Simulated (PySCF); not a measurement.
Gas-phase reaction: BF3.H2O = BOF + F2 + H2

Method: PySCF energies plus ideal-gas RRHO corrections (1 bar). † marks an energy on the PBE0/def2-TZVP geometry and frequencies; other levels use their own. MP2 and CCSD(T) freeze the core. 6-31G* has spherical d functions here. All species are closed-shell singlets. B3LYP is the form with VWN-RPA correlation. Adducts (BF3.H2O) have no counterpoise correction, and HF, PBE, BLYP, B3LYP and PBE0 lack dispersion. BF3.H2O: computed as isolated molecules; such fragments, hydroxides, amides, oligomers or adducts are transient or little studied in the gas. MP2 isn't extrapolated to the basis-set limit; its ΔH°(298 K) is 850.6 kJ in def2-SVP and 851.1 kJ in def2-TZVPP. CCSD(T) isn't extrapolated to the basis-set limit; its ΔH°(298 K) is 824.1 kJ in def2-SVP and 828.9 kJ in def2-TZVPP. The harmonic model lacks anharmonicity and excited electronic states, which grow with temperature; levels with a mode under 35 cm⁻¹ are left out. Internal rotation in BF3.H2O is treated as a harmonic vibration of one conformer, which makes the entropy rough.

```csv
level,"ΔE electronic, kJ","ΔH°(298 K), kJ","ΔS°(298 K), J/K","ΔG°(800 K), kJ"
B3LYP/6-31G*,809,777,239,585
CCSD(T)/def2-TZVPP†,861,829,236,639
MP2/def2-SVP†,883,851,236,661
MP2/def2-TZVPP†,883,851,236,661
r2SCAN/def2-TZVP†,854,821,236,631
```
ΔH° is lowest at B3LYP/6-31G* and highest at MP2/def2-TZVPP†. No reference value is set beside these.
